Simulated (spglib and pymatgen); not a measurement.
**Zn in Fm-3m**

Space group Fm-3m (No. 225); a = b = c = 3.9296 Å, α = β = γ = 90.00°

| atom | site | symmetry | x | y | z |
|---|---|---|---|---|---|
| Zn | 4a | m-3m | 0.0000 | 0.0000 | 0.0000 |

**Question.** How many optical modes are there at Γ, of which symmetry, and which show in IR and Raman spectra?

**Answer.** Point group m-3m, 1 atom in the primitive cell, 3 modes. Γ = T1u. Acoustic: T1u. IR active: none. Raman active: none. Silent: none. (Labels as in phonopy's character tables, standard setting.)

**Question.** State what symmetry allows for the dielectric, piezoelectric and elastic tensors.

**Answer.** 
| Item | Result |
|---|---|
| Point group | m-3m |
| Centre of inversion | yes |
| Chiral (Sohncke) group | no |
| Spontaneous polarisation | forbidden |
| Dielectric tensor | 1 independent; non-zero ε11, ε22, ε33 |
| Piezoelectric tensor | all zero |
| Elastic tensor | 3 independent; non-zero C11, C12, C13, C22, C23, C33, C44, C55, C66 |

(Cartesian frame: a along x, b in the xy plane; Voigt indices.)

Structure: Materials Project mp-2646972, relaxed with DFT. Analysis: spglib and pymatgen, 0.01 Å.
